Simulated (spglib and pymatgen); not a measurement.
**La₂ZrS₅ in Pnma**

Space group Pnma (No. 62); a = 11.5727 Å, b = 8.2300 Å, c = 7.4374 Å, α = β = γ = 90.00°

```
atom  site  symmetry       x       y       z
----  ----  --------  ------  ------  ------
La      8d         1  0.1718  0.0014  0.9446
Zr      4c       .m.  0.0096  0.2500  0.4275
S       4c       .m.  0.2929  0.2500  0.1614
S       8d         1  0.0759  0.5338  0.3253
S       4c       .m.  0.1908  0.2500  0.6416
S       4c       .m.  0.0044  0.2500  0.0586
```

The cell is strained by +3 % along [001]; perpendicular directions and fractional coordinates are kept.

Task: Give the symmetry of the changed crystal and its independent sites.

Result: Orthorhombic, point group mmm (order 8, from 8), Pearson symbol oP32. (No energy is implied.) Sites in one of the equivalent settings:

Space group Pnma (No. 62); a = 11.573 Å, b = 8.230 Å, c = 7.661 Å, α = β = γ = 90.00°

| atom | site | symmetry | x | y | z |
|---|---|---|---|---|---|
| La | 8d | 1 | 0.1718 | 0.0014 | 0.9446 |
| Zr | 4c | .m. | 0.0096 | 0.2500 | 0.4275 |
| S | 4c | .m. | 0.2929 | 0.2500 | 0.1614 |
| S | 8d | 1 | 0.0759 | 0.5338 | 0.3253 |
| S | 4c | .m. | 0.1908 | 0.2500 | 0.6416 |
| S | 4c | .m. | 0.0044 | 0.2500 | 0.0586 |

Coordinates from mp-1198687 of the Materials Project (computed, not measured). (spglib and pymatgen; tolerance 0.01 Å.)
